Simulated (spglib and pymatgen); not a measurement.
```cif
data_Ca10Pb6
_chemical_formula_sum 'Ca10 Pb6'
_space_group_name_H-M_alt 'P63/mcm'
_space_group_IT_number 193
_space_group_name_Hall '-P 6c 2'
_cell_length_a 9.42514
_cell_length_b 9.42514
_cell_length_c 6.92774
_cell_angle_alpha 90.000
_cell_angle_beta 90.000
_cell_angle_gamma 120.000
loop_
_atom_site_label
_atom_site_type_symbol
_atom_site_symmetry_multiplicity
_atom_site_Wyckoff_symbol
_atom_site_fract_x
_atom_site_fract_y
_atom_site_fract_z
_atom_site_occupancy
Ca1 Ca 4 d 0.33333 0.66667 0.00000 1
Ca2 Ca 6 g 0.27216 0.27216 0.75000 1
Pb1 Pb 6 g 0.38456 0.38456 0.25000 1
```

### Question
What layers does a cut along (110) meet, and what is the surface unit cell?

### Answer
Surface mesh 6.928 Å × 16.325 Å, angle 90.0°, area 113.09 Å². The stacking repeats (up to a lateral shift) every 4.713 Å. Layers (atoms within 0.1 Å grouped), per mesh:

```csv
layer,height (Å),atoms,gap to next (Å)
1,0.00,Ca4,1.09
2,1.09,Pb,0.19
3,1.28,Ca2,0.53
4,1.81,Pb2,0.34
5,2.15,Ca,0.42
6,2.57,Ca,0.34
7,2.90,Pb2,0.53
8,3.43,Ca2,0.19
9,3.62,Pb,1.09
```

Structure: Materials Project mp-1182146, relaxed with DFT. Worked out with spglib and pymatgen to 0.01 Å.
